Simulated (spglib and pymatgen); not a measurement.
```cif
data_K2P4Rh4
_chemical_formula_sum 'K2 P4 Rh4'
_space_group_name_H-M_alt 'I4/mmm'
_space_group_IT_number 139
_space_group_name_Hall '-I 4 2'
_cell_length_a 3.89982
_cell_length_b 3.89982
_cell_length_c 13.15416
_cell_angle_alpha 90.000
_cell_angle_beta 90.000
_cell_angle_gamma 90.000
loop_
_atom_site_label
_atom_site_type_symbol
_atom_site_symmetry_multiplicity
_atom_site_Wyckoff_symbol
_atom_site_fract_x
_atom_site_fract_y
_atom_site_fract_z
_atom_site_occupancy
K1 K 2 a 0.00000 0.00000 0.00000 1
P1 P 4 e 0.00000 0.00000 0.34631 1
Rh1 Rh 4 d 0.00000 0.50000 0.25000 1
```

Q: Do the factor-group analysis of the Γ-point phonons.

A: Point group 4/mmm, 5 atoms in the primitive cell, 15 modes. Γ = A1g + B1g + 2Eg + 3A2u + 3Eu. Acoustic: A2u + Eu. IR active: 2A2u + 2Eu. Raman active: A1g + B1g + 2Eg. Silent: none. (Labels as in phonopy's character tables, standard setting.)

The structure is the DFT-relaxed one (GGA, GGA+U or r2SCAN) of Materials Project entry mp-12098. Analysis: spglib and pymatgen, 0.01 Å.
